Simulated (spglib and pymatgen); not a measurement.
```
CELL_PARAMETERS angstrom
      4.48830     2.59132     3.02124
     -4.48830     2.59132     3.02124
      0.00000    -5.18264     3.02124
ATOMIC_POSITIONS crystal
  Mg 0.99400 0.99400 0.99400
  H  0.04380 0.96080 0.45100
  H  0.45100 0.04380 0.96080
  H  0.96080 0.45100 0.04380
  H  0.26060 0.86310 0.36100
  H  0.36100 0.26060 0.86310
  H  0.86310 0.36100 0.26060
  H  0.71790 0.92540 0.58300
  H  0.58300 0.71790 0.92540
  H  0.92540 0.58300 0.71790
  H  0.81690 0.18620 0.61750
  H  0.61750 0.81690 0.18620
  H  0.18620 0.61750 0.81690
  Se 0.47660 0.47660 0.47660
  O  0.50850 0.75620 0.42370
  O  0.42370 0.50850 0.75620
  O  0.75620 0.42370 0.50850
  O  0.11870 0.92740 0.31470
  O  0.31470 0.11870 0.92740
  O  0.92740 0.31470 0.11870
  O  0.85500 0.03600 0.65730
  O  0.65730 0.85500 0.03600
  O  0.03600 0.65730 0.85500
```

Q: Compute the reciprocal basis b1, b2, b3 (a_i·b_j = 2π δ_ij).

A: rows in 1/Å:
```
 0.7000   0.4041   0.6932
-0.7000   0.4041   0.6932
 0.0000  -0.8082   0.6932
```

Zone volume 1.177 Å⁻³.

Q: Reduce the Γ-centred 6×6×6 Monkhorst–Pack mesh by symmetry and time reversal: how many points are left?

A: 40 of 216.

Q: Give a standard band path and its points in this reciprocal basis.

A: This is not unique; one that fits is the path of Hinuma et al. (seekpath, lattice type hR2): Γ–L, L–T, T–P_0, P_2–Γ, Γ–F.

| point | k1 | k2 | k3 |
|---|---|---|---|
| Γ | 0.0000 | 0.0000 | 0.0000 |
| L | 0.5000 | 0.0000 | 0.0000 |
| T | 0.5000 | -0.5000 | 0.5000 |
| P_0 | 0.3932 | -0.6068 | 0.3932 |
| P_2 | 0.3932 | 0.3932 | 0.3932 |
| F | 0.5000 | -0.5000 | 0.0000 |

Coordinates from mp-504894 of the Materials Project (computed, not measured). By spglib and pymatgen, symprec 0.01 Å.
